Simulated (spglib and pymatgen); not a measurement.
Simulated powder pattern, Cu Kα, λ = 1.54184 Å (kinematic, ideal powder, no thermal factors, no anomalous dispersion; the 14 strongest lines at most, above 1 %, up to 2θ = 90°):

```
2θ (°)  I/Imax (%)
------  ----------
13.27           27
27.79          100
36.43           70
40.56          8.4
42.76           50
44.97          8.9
47.85           20
51.77           18
57.40           19
60.40           15
69.33           15
72.12           10
74.16           17
78.32          8.3
```

### Question
Pick the candidate that matches the pattern.
A. Tb(GePd)2, I4/mmm (No. 139), a = b = 4.2515 Å, c = 10.0915 Å, α = β = γ = 90.00°
B. Tb(AlGe)2, P-3m1 (No. 164), a = b = 4.2291 Å, c = 6.6725 Å, α = β = 90.00°, γ = 120.00°
C. TbAlGe, Cmcm (No. 63), a = 4.0382 Å, b = 10.4853 Å, c = 5.7549 Å, α = β = γ = 90.00°
D. Tb(CoGe)2, I4/mmm (No. 139), a = b = 3.9287 Å, c = 10.0751 Å, α = β = γ = 90.00°

### Answer
B, Tb(AlGe)2, P-3m1 (No. 164), a = b = 4.2291 Å, c = 6.6725 Å, α = β = 90.00°, γ = 120.00°

Other candidates: TbAlGe, DFT-relaxed, Materials Project mp-1206233; Tb(CoGe)2, DFT-relaxed, Materials Project mp-3709; Tb(GePd)2, DFT-relaxed, Materials Project mp-5351.

Coordinates from mp-7157 of the Materials Project (computed, not measured). Worked out with spglib and pymatgen to 0.01 Å.
